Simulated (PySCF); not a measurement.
Gas-phase reaction: CH3SiH3 + 3 (CH3)2Si → 4 CH3SiH + C3H8

Energies from PySCF, thermal terms from the rigid-rotor harmonic-oscillator model, ideal gas at 1 bar. † marks an energy on the PBE0/def2-TZVP geometry and frequencies. MP2 and CCSD(T) freeze the core. All species are closed-shell singlets. (CH3)2Si, CH3SiH: computed as isolated molecules; such fragments, hydroxides, amides, oligomers or adducts are transient or little studied in the gas. MP2 isn't extrapolated to the basis-set limit. CCSD(T) isn't extrapolated to the basis-set limit.

ωB97M-V/def2-TZVP† gives ΔH°(298 K) = 319 kJ.

### Question
What do CCSD(T)/def2-TZVPP†, MP2/def2-SVP†, HF/def2-TZVP† give?

### Answer
CCSD(T)/def2-TZVPP†: 312 kJ; MP2/def2-SVP†: 302 kJ; HF/def2-TZVP†: 280 kJ. For scale, ΔH°(298 K) is 319 kJ at this level, 327 kJ at ωB97X-V/def2-TZVP†, and runs from 193 to 355 kJ over the 20 levels computed.
